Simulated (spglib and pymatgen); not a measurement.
Total pair distribution g(r) of the ideal crystal, all pairs weighted alike, broadened by a Gaussian of σ = 0.08 Å:

(r (Å), g(r)): (1.5, 0.00); (1.6, 0.01); (1.7, 0.20); (1.8, 0.91); (1.9, 1.70); (2.0, 1.72); (2.1, 0.88); (2.2, 0.42); (2.3, 0.16); (2.4, 0.64); (2.5, 1.63); (2.6, 2.00); (2.7, 1.59); (2.8, 1.32); (2.9, 1.54); (3.0, 1.32); (3.1, 1.15); (3.2, 0.84); (3.3, 0.82); (3.4, 1.16); (3.5, 0.70); (3.6, 0.24); (3.7, 0.30); (3.8, 0.90); (3.9, 1.63); (4.0, 1.19); (4.1, 0.39); (4.2, 0.36); (4.3, 1.14); (4.4, 1.52); (4.5, 1.01); (4.6, 1.35); (4.7, 1.69); (4.8, 1.40); (4.9, 1.22); (5.0, 0.97); (5.1, 0.58); (5.2, 0.29); (5.3, 0.46); (5.4, 0.88); (5.5, 1.36); (5.6, 1.31); (5.7, 0.90); (5.8, 0.84); (5.9, 0.91); (6.0, 0.81)

### Question
Pick the candidate that matches the pair distribution.
A) Ba3Tb2WO9, P-1 (No. 2), a = 6.1178 Å, b = 8.6672 Å, c = 10.5806 Å, α = 65.90°, β = 73.23°, γ = 89.72°
B) Ba2Tb2Co4O11, Pmmm (No. 47), a = 3.9211 Å, b = 7.6892 Å, c = 7.8651 Å, α = β = γ = 90.00°
C) BaPr(CoO3)2, P4/mmm (No. 123), a = b = 3.9857 Å, c = 7.6049 Å, α = β = γ = 90.00°

### Answer
B, Ba2Tb2Co4O11, Pmmm (No. 47), a = 3.9211 Å, b = 7.6892 Å, c = 7.8651 Å, α = β = γ = 90.00°

Other candidates: BaPr(CoO3)2, DFT-relaxed, Materials Project mp-22751; Ba3Tb2WO9, DFT-relaxed, Materials Project mp-1228418.

The structure is the DFT-relaxed one (GGA, GGA+U or r2SCAN) of Materials Project entry mp-22456. Worked out with spglib and pymatgen to 0.01 Å.
